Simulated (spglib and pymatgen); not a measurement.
## YbGePt: a form to analyse

```cif
data_Ge4Pt4Yb4
_chemical_formula_sum 'Yb4 Ge4 Pt4'
_space_group_name_H-M_alt 'Pnma'
_space_group_IT_number 62
_space_group_name_Hall '-P 2ac 2n'
_cell_length_a 7.06352
_cell_length_b 4.42195
_cell_length_c 7.48808
_cell_angle_alpha 90.000
_cell_angle_beta 90.000
_cell_angle_gamma 90.000
loop_
_atom_site_label
_atom_site_type_symbol
_atom_site_symmetry_multiplicity
_atom_site_Wyckoff_symbol
_atom_site_fract_x
_atom_site_fract_y
_atom_site_fract_z
_atom_site_occupancy
Yb1 Yb 4 c 0.00943 0.25000 0.70068 1
Ge1 Ge 4 c 0.18369 0.25000 0.08274 1
Pt1 Pt 4 c 0.29722 0.25000 0.40787 1
```

Problem. Which lines does a powder of this crystal give with Ag Kα radiation (λ = 0.560885 Å)?

Solution. Simulated powder pattern, Ag Kα, λ = 0.560885 Å (kinematic, ideal powder, no thermal factors, no anomalous dispersion; the 30 strongest lines at most, above 1 %, up to 2θ = 30°):

| 2θ (°) | I/Imax (%) | hkl |
|---|---|---|
| 9.60 | 24 | (111) |
| 9.73 | 13 | (102) |
| 12.15 | 44 | (112) |
| 12.44 | 100 | (211) |
| 12.53 | 34 | (202) |
| 13.69 | 8.6 | (103) |
| 14.35 | 26 | (301) |
| 14.57 | 43 | (020) |
| 14.83 | 57 | (013) |
| 17.43 | 6.0 | (213) |
| 17.55 | 5.9 | (122) |
| 18.28 | 6.5 | (400) |
| 18.85 | 5.7 | (303) |
| 19.27 | 22 | (222) |
| 19.52 | 7.1 | (204) |
| 20.05 | 6.2 | (123) |
| 20.16 | 5.6 | (411) |
| 20.50 | 20 | (321) |
| 22.07 | 9.2 | (105)+(304) |
| 23.26 | 29 | (314)+(115) |
| 23.45 | 6.4 | (420) |
| 23.61 | 6.2 | (413) |
| 23.91 | 5.7 | (323) |
| 24.04 | 6.8 | (132) |
| 24.19 | 16 | (231) |
| 24.45 | 8.0 | (224)+(511) |
| 25.53 | 12 | (033) |
| 25.59 | 19 | (512) |
| 26.55 | 10 | (125)+(324) |
| 29.39 | 5.5 | (040) |

Structure: Materials Project mp-22453, relaxed with DFT. Analysis: spglib and pymatgen, 0.01 Å.
